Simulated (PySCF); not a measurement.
Gas-phase reaction: HCOOH + CH3CHO (ethanal) ⇌ C2H5OH + CO2

Method: PySCF energies (xtb for GFN2) plus ideal-gas RRHO corrections (1 bar). Table values come from the NASA 1993 polynomials. S°(298 K) at PBE0/def2-TZVP differs from the NASA 1993 table for C2H5OH (-11 J/mol/K); whether the harmonic model or the table's entry is off was not settled. † marks an energy on the PBE0/def2-TZVP geometry and frequencies; other levels use their own. 6-31G* has spherical d functions here. All species are closed-shell singlets. B3LYP is the form with VWN-RPA correlation. No R ln 2 is added for the mirror-image form of C2H5OH. The harmonic model lacks anharmonicity and excited electronic states, which grow with temperature; levels with a mode under 35 cm⁻¹ are left out. Internal rotation in HCOOH, CH3CHO (ethanal), C2H5OH is treated as a harmonic vibration of one conformer, which makes the entropy rough.

```json
[
 {"level": "table", "ΔH°(298 K), kJ": "-83.7", "minus table": "-", "ΔG°(2000 K), kJ": "-44.7"},
 {"level": "B3LYP/def2-TZVP†", "ΔH°(298 K), kJ": "-78.8", "minus table": "4.9", "ΔG°(2000 K), kJ": "-29.4"},
 {"level": "BLYP/def2-TZVP†", "ΔH°(298 K), kJ": "-75.5", "minus table": "8.2", "ΔG°(2000 K), kJ": "-26.1"},
 {"level": "GFN2-xTB", "ΔH°(298 K), kJ": "-156.1", "minus table": "-72.4", "ΔG°(2000 K), kJ": "-103.8"},
 {"level": "HF/6-31G*", "ΔH°(298 K), kJ": "-79.3", "minus table": "4.4", "ΔG°(2000 K), kJ": "-27.9"},
 {"level": "HF/def2-TZVP†", "ΔH°(298 K), kJ": "-81.5", "minus table": "2.2", "ΔG°(2000 K), kJ": "-32.1"},
 {"level": "PBE/def2-SVP", "ΔH°(298 K), kJ": "-76.9", "minus table": "6.8", "ΔG°(2000 K), kJ": "-26.3"},
 {"level": "PBE/def2-TZVP†", "ΔH°(298 K), kJ": "-80.6", "minus table": "3.1", "ΔG°(2000 K), kJ": "-31.2"},
 {"level": "PBE0/def2-SVP†", "ΔH°(298 K), kJ": "-80.1", "minus table": "3.6", "ΔG°(2000 K), kJ": "-30.7"},
 {"level": "r2SCAN/def2-TZVP†", "ΔH°(298 K), kJ": "-87.2", "minus table": "-3.5", "ΔG°(2000 K), kJ": "-37.8"},
 {"level": "ωB97X-V/def2-TZVP†", "ΔH°(298 K), kJ": "-82.0", "minus table": "1.7", "ΔG°(2000 K), kJ": "-32.6"}
]
```
